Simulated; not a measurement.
Input (wB97M-V/def2-TZVPD):

Input for the program:
```yaml
crystal:
  periodic: [false, false, false]
  atoms:
    - {symbol: Re, position_ang: [-0.03436136, 0.00771160, -0.01817723]}
    - {symbol: O, position_ang: [-1.25378778, -1.18403839, -0.00053777]}
    - {symbol: O, position_ang: [-0.23220673, 1.51753490, -0.78555640]}
    - {symbol: F, position_ang: [1.60722872, -0.36070468, 0.85022731]}
basis:
  gaussian:
    orbitals: def2-TZVPD
hamiltonian:
  xc: {name: wB97M-V}
magnetization: {spin_polarized: true, initial_magnetization: 2}
output: {forces: true}
```

Output:

```
Functional definition: wB97M-V
integrals: 0.10 GiB planned
961 factors; their error is unknown
integrals: 0.14 GiB planned
236 factors; integrals over basis functions are off by at most 2.6e-5 eV
mean field: 1.23 GiB planned
mean field evaluation 1: about -8927.6049 eV, gradient 6.4e1 eV
mean field evaluation 2: about -8840.5235 eV, gradient 1.7e2 eV
mean field evaluation 4: about -8941.4755 eV, gradient 9.3e0 eV
mean field evaluation 8: about -8941.7342 eV, gradient 1.3e-1 eV
mean field evaluation 16: about -8941.7644 eV, gradient 5.4e-3 eV
mean field -8941.76443006 eV, -328.6037818590 hartree, gradient 3.6e-5 eV, S^2 2.006680; 1 other end points of the search recorded, 0 dependent functions left out
the calculation of the forces begins
reference -8941.76449660 eV, -328.6037843043 hartree; 21, 19 occupied and 142, 144 virtual orbitals, 961 factors
Total energy: -8941.76449660 eV, -328.6037843043 hartree
Atom 0 at    -0.034361     0.007712    -0.018177 Å, force    -0.558864     0.125424    -0.295640 eV/Å
Atom 1 at    -1.253788    -1.184038    -0.000538 Å, force     0.638120     0.588450     0.006682 eV/Å
Atom 2 at    -0.232207     1.517535    -0.785556 Å, force     0.128061    -0.760401     0.398629 eV/Å
Atom 3 at     1.607229    -0.360705     0.850227 Å, force    -0.207317     0.046527    -0.109671 eV/Å
Dipole moment:     0.079094    -0.017751     0.041841 e Å
```

This is an excited triplet: at this geometry the singlet lies 0.31 eV lower at wB97M-V/def2-TZVPD.
